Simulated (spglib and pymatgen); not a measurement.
Consider the following.

```xyz
5
Lattice="4.1589 0.0000 0.0000 0.0000 4.1589 0.0000 0.0000 0.0000 4.1589" Properties=species:S:1:pos:R:3 pbc="T T T"
Er     0.0000     0.0000     0.0000
B      2.0795     2.0795     2.0795
Rh     0.0000     2.0795     2.0795
Rh     2.0795     0.0000     2.0795
Rh     2.0795     2.0795     0.0000
```

**Question.** What is the symmetry of this crystal? Give space group, standard cell and sites.

**Answer.** Cubic, point group m-3m, Pearson symbol cP5, cubic perovskite structure; the primitive cell holds 5 atoms. Sites, in one of the equivalent choices of origin:

Space group Pm-3m (No. 221); a = b = c = 4.159 Å, α = β = γ = 90.00°

```json
[
 {"atom": "Er", "site": "1a", "symmetry": "m-3m", "x": "0.0000", "y": "0.0000", "z": "0.0000"},
 {"atom": "B", "site": "1b", "symmetry": "m-3m", "x": "0.5000", "y": "0.5000", "z": "0.5000"},
 {"atom": "Rh", "site": "3c", "symmetry": "4/mm.m", "x": "0.0000", "y": "0.5000", "z": "0.5000"}
]
```

The structure is the DFT-relaxed one (GGA, GGA+U or r2SCAN) of Materials Project entry mp-3769. Analysis: spglib and pymatgen, 0.01 Å.
